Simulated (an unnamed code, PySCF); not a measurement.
Isomers of C2H5B. Gas-phase values, no solvent. One relaxed conformer stands for each flexible species; it need not be the lowest. Strings in code marks are SMILES.

Quantity: electronic energy of isomers of C2H5B relative to `BC=C`, in kcal/mol. The restricted reference of `BC=C` is unstable towards unrestricted orbitals.

Level 1: frozen-core CCSD(T)/cc-pVTZ // B3LYP-D3(BJ)/def2-TZVP (unnamed code)
Level 2: frozen-core CCSDTQ/6-31g // B3LYP-D3(BJ)/def2-TZVP (unnamed code)
Level 3: frozen-core CCSDT(Q)/6-31g // B3LYP-D3(BJ)/def2-TZVP (unnamed code)
Level 4: PBE-D3(BJ)/def2-TZVP // B3LYP-D3(BJ)/def2-TZVP (PySCF)

| species | level 1 | level 2 | level 3 | level 4 |
|---|---|---|---|---|
| `B1CC1` | 13.4 | 20.5 | 20.5 | 8.26 |
| `[H]/B=C/C` | 18.3 | 19.1 | 19.1 | 15.4 |
| `C=BC` | 2.57 | 4.82 | 4.82 | -1.80 |
